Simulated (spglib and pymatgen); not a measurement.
# KBa2Nb3O9: a form to analyse

```cif
data_Ba2KNb3O9
_chemical_formula_sum 'K1 Ba2 Nb3 O9'
_space_group_name_H-M_alt 'P-3m1'
_space_group_IT_number 164
_space_group_name_Hall '-P 3 2"'
_cell_length_a 5.83479
_cell_length_b 5.83479
_cell_length_c 7.13864
_cell_angle_alpha 90.000
_cell_angle_beta 90.000
_cell_angle_gamma 120.000
loop_
_atom_site_label
_atom_site_type_symbol
_atom_site_symmetry_multiplicity
_atom_site_Wyckoff_symbol
_atom_site_fract_x
_atom_site_fract_y
_atom_site_fract_z
_atom_site_occupancy
K1 K 1 a 0.00000 0.00000 0.00000 1
Ba1 Ba 2 d 0.66667 0.33333 0.32975 1
Nb1 Nb 1 b 0.00000 0.00000 0.50000 1
Nb2 Nb 2 d 0.33333 0.66667 0.16343 1
O1 O 6 i 0.16812 0.33624 0.33591 1
O2 O 3 e 0.00000 0.50000 0.00000 1
```

Q: Compute the powder pattern for Cu Kα radiation (λ = 1.54184 Å).

A: Simulated powder pattern, Cu Kα, λ = 1.54184 Å (kinematic, ideal powder, no thermal factors, no anomalous dispersion; the 30 strongest lines at most, above 1 %, up to 2θ = 90°):

| 2θ (°) | d (Å) | I/Imax (%) | hkl |
|---|---|---|---|
| 12.40 | 7.139 | 6.3 | (0001) |
| 17.55 | 5.053 | 11 | (1 0 -1 0) |
| 21.55 | 4.124 | 8.8 | (0 1 -1 1)+(1 0 -1 1) |
| 24.95 | 3.569 | 1.5 | (0002) |
| 30.64 | 2.917 | 98 | (1 1 -2 0) |
| 30.67 | 2.915 | 100 | (0 1 -1 2)+(1 0 -1 2) |
| 33.17 | 2.701 | 3.6 | (1 1 -2 1) |
| 35.53 | 2.527 | 1.9 | (2 0 -2 0) |
| 37.77 | 2.382 | 7.0 | (0 2 -2 1)+(2 0 -2 1) |
| 37.81 | 2.380 | 1.7 | (0003) |
| 39.91 | 2.259 | 3.0 | (1 1 -2 2) |
| 41.97 | 2.153 | 2.7 | (1 0 -1 3)+(0 1 -1 3) |
| 43.90 | 2.062 | 67 | (2 0 -2 2)+(0 2 -2 2) |
| 47.61 | 1.910 | 1.6 | (2 1 -3 0) |
| 49.40 | 1.845 | 2.0 | (1 2 -3 1)+(2 1 -3 1) |
| 52.85 | 1.732 | 1.3 | (0 2 -2 3)+(2 0 -2 3) |
| 54.48 | 1.684 | 19 | (3 0 -3 0) |
| 54.49 | 1.684 | 39 | (1 2 -3 2)+(2 1 -3 2) |
| 54.53 | 1.683 | 20 | (1 0 -1 4)+(0 1 -1 4) |
| 62.34 | 1.489 | 1.6 | (2 1 -3 3)+(1 2 -3 3) |
| 63.81 | 1.459 | 20 | (2 2 -4 0) |
| 63.86 | 1.458 | 20 | (0 2 -2 4)+(2 0 -2 4) |
| 72.45 | 1.305 | 17 | (3 1 -4 2)+(1 3 -4 2) |
| 72.49 | 1.304 | 17 | (2 1 -3 4)+(1 2 -3 4) |
| 80.68 | 1.191 | 10.0 | (0 4 -4 2)+(4 0 -4 2) |
| 80.78 | 1.190 | 3.2 | (0006) |
| 88.72 | 1.103 | 10 | (4 1 -5 0) |
| 88.73 | 1.103 | 11 | (2 3 -5 2)+(3 2 -5 2) |
| 88.76 | 1.102 | 11 | (1 3 -4 4)+(3 1 -4 4) |
| 88.82 | 1.102 | 10 | (1 1 -2 6) |

The structure is the DFT-relaxed one (GGA, GGA+U or r2SCAN) of Materials Project entry mp-1223493. Worked out with spglib and pymatgen to 0.01 Å.
